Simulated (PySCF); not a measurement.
Gas-phase reaction: (CH₃)₂SiCl₂ + 5 CH₃SiHCl₂ ⇌ 4 CH₃SiCl₃ + CH₄ + 2 CH₃SiH₂

Computed with PySCF and rigid-rotor harmonic-oscillator thermochemistry at 1 bar. † marks an energy on the PBE0/def2-TZVP geometry and frequencies; other levels use their own. Open shells (unrestricted): CH₃SiH₂ (multiplicity 2); the rest are closed-shell singlets. CH₃SiH₂: computed as isolated molecules; such fragments, hydroxides, amides, oligomers or adducts are transient or little studied in the gas.

LDA/def2-TZVP† gives ΔH°(298 K) = 356 kJ.

What do PBE0/def2-SVP†, PBE0/def2-TZVP, HF/def2-TZVP† give?

PBE0/def2-SVP†: 315 kJ; PBE0/def2-TZVP: 326 kJ; HF/def2-TZVP†: 287 kJ. For scale, ΔH°(298 K) is 356 kJ at this level, 356 kJ at ωB97M-V/def2-TZVP†, and runs from 287 to 458 kJ over the 19 levels computed.
